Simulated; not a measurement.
Species: BeF, net charge 1, singlet state. SMILES: [Be+][F]
Geometry from a B3LYP-D3(BJ)/def2-TZVP optimisation:
```xyz
2

Be     0.0000     0.0000    -0.9158
F      0.0000     0.0000     0.4070
```
Charge +1, spin multiplicity 1.

Parts of the frozen-core correlation energy in 6-31G (hartree). Frozen orbitals: 2; correlated occupied orbitals by spin: 4 and 4; virtual: 12 and 12. No spin-orbit coupling. Non-relativistic.

```csv
term,value
reference (HF),-113.74798
MP2 opposite-spin,[?]
MP2 same-spin,[?]
CCSD correlation,-0.14287
(T),[?]
FCI minus CCSD(T),-0.00048
T1 diagnostic,0.023
largest doubles amplitude,0.039
```

Q: Fill in the missing entries.

A: 
- MP2 opposite-spin, value: -0.10530
- MP2 same-spin, value: -0.04045
- (T), value: -0.00301
